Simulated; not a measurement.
The lowest doublet and quartet of FSi (SMILES F[Si]); geometries from B3LYP-D3(BJ)/def2-TZVP, each state relaxed from the structure named, with no frequency check.
Doublet (charge 0, multiplicity 2):
| atom | x (Å) | y (Å) | z (Å) |
|---|---|---|---|
| F | 0.0000 | 0.0000 | -0.9855 |
| Si | 0.0000 | 0.0000 | 0.6335 |
Quartet (charge 0, multiplicity 4):
| atom | x (Å) | y (Å) | z (Å) |
|---|---|---|---|
| F | 0.0000 | 0.0000 | -0.9902 |
| Si | 0.0000 | 0.0000 | 0.6365 |

```tsv
level	gap E(doublet) − E(quartet), adiabatic (kJ/mol)	cost
U-BHLYP/def2-TZVPP	-363.3	×1
U-wB97X-V/def2-TZVPP	-369.1	×3
U-MP2/cc-pV(D+d)Z	-310.6	-
U-MP2/cc-pV(T+d)Z	-317.7	-
U-SCS-MP2/cc-pV(D+d)Z	-331.5	-
U-SCS-MP2/cc-pV(T+d)Z	-344.9	-
U-CCSD/cc-pV(D+d)Z	-334.2	-
U-CCSD/cc-pV(Q+d)Z	-338.9	-
U-CCSDT(Q)/cc-pV(T+d)Z	-342.9	×200
SC-NEVPT2 on SA-CASSCF(3,4)/cc-pV(D+d)Z	-329.6	-
SC-NEVPT2 on SA-CASSCF(3,4)/cc-pV(T+d)Z	-335.3	-
SC-NEVPT2 on SA-CASSCF(3,4)/cc-pV(Q+d)Z	-337.4	-
FIC-MRCISD+Q on SA-CASSCF(3,4)/cc-pV(T+d)Z	-341.1	-
FIC-MRCISD+Q on SA-CASSCF(3,4)/cc-pV(Q+d)Z	-341.8	-
```

The rows run from -369.1 (U-wB97X-V/def2-TZVPP) to -310.6 kJ/mol (U-MP2/cc-pV(D+d)Z). From cc-pV(D+d)Z to cc-pV(T+d)Z U-MP2 changes by -7.1.

A positive gap puts the quartet lower; no zero-point energy. U- takes an unrestricted doublet. The quartet is unrestricted in single-reference levels. Active spaces average the two states.

Correlated levels freeze the cores.

Programs: an electronic-structure code (Gaussian basis) for Hartree–Fock, density functionals and correlated methods. Each number belongs to the level named beside it.

Costs are rough ratios of core time to U-PBE/def2-TZVPP (about 2.0 s over the structures, on one shared machine); a dash marks a level with no comparable run of its own.

The program is a quantum-chemistry and plane-wave code.
